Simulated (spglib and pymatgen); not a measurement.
Space group P6₃/mmc (No. 194); a = b = 6.234 Å, c = 5.774 Å, α = β = 90.00°, γ = 120.00°

```tsv
atom	site	symmetry	x	y	z
Pr	2c	-6m2	0.3333	0.6667	0.2500
V	2a	-3m.	0.0000	0.0000	0.0000
Ge	6h	mm2	0.3943	0.1971	0.2500
```

Question: Describe the stacking of atomic layers parallel to (001) and the surface mesh of an ideal cut.

Answer: Surface mesh 6.234 Å × 6.234 Å, angle 120.0°, area 33.66 Å². The stacking repeats (up to a lateral shift) every 5.774 Å. Layers (atoms within 0.1 Å grouped), per mesh:

```csv
layer,height (Å),atoms,gap to next (Å)
1,0.00,Ge3 Pr,1.44
2,1.44,V,1.44
3,2.89,Ge3 Pr,1.44
4,4.33,V,1.44
```

The structure is the DFT-relaxed one (GGA, GGA+U or r2SCAN) of Materials Project entry mp-978084. Analysis: spglib and pymatgen, 0.01 Å.
